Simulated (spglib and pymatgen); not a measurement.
TlCoCl3: a form to analyse

```yaml
crystal:
  lattice:
    - [6.10837, -3.51823, 0.00000]
    - [6.10837, 3.51823, 0.00000]
    - [-0.01495, 0.00000, 5.91444]
  atoms:
    - { symbol: Tl, position: [0.32896, 0.32896, 0.25852] }
    - { symbol: Tl, position: [0.67104, 0.67104, 0.74148] }
    - { symbol: Co, position: [0.00000, 0.00000, 0.00000] }
    - { symbol: Co, position: [0.00000, 0.00000, 0.50000] }
    - { symbol: Cl, position: [0.83990, 0.83990, 0.24720] }
    - { symbol: Cl, position: [0.16010, 0.16010, 0.75280] }
    - { symbol: Cl, position: [0.31544, 0.84126, 0.25220] }
    - { symbol: Cl, position: [0.68456, 0.15874, 0.74780] }
    - { symbol: Cl, position: [0.15874, 0.68456, 0.74780] }
    - { symbol: Cl, position: [0.84126, 0.31544, 0.25220] }
```

Q: Convert this structure to an XYZ file.

A: 
```xyz
10
Lattice="6.1084 -3.5182 0.0000 6.1084 3.5182 0.0000 -0.0149 0.0000 5.9144" Properties=species:S:1:pos:R:3 pbc="T T T"
Tl     4.0150     0.0000     1.5290
Tl     8.1868     0.0000     4.3854
Co     0.0000     0.0000     0.0000
Co    -0.0075     0.0000     2.9572
Cl    10.2572     0.0000     1.4620
Cl     1.9446     0.0000     4.4524
Cl     7.0618     1.8500     1.4916
Cl     5.1400    -1.8500     4.4228
Cl     5.1400     1.8500     4.4228
Cl     7.0618    -1.8500     1.4916
```

The structure is the DFT-relaxed one (GGA, GGA+U or r2SCAN) of Materials Project entry mp-2353285. By spglib and pymatgen, symprec 0.01 Å.
